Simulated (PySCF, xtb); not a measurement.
HfOBr, SMILES [O]=[Hf][Br] (connectivity only; charge and spin as stated), neutral, multiplicity 2.

Harmonic wavenumbers (cm⁻¹) from xtb with GFN2-xTB at its own minimum, in rising order: 77, 159, 727.

**Question.** What does B3LYP-D3(BJ)/def2-TZVP (PySCF) give at its own minimum? (Estimate from the structure and the level; the computed values follow.)

**Answer.** 144, 242, 944. Paired by order, the mean absolute difference is 122 cm⁻¹ and the zero-point energies are 1.4 and 1.9 kcal/mol.
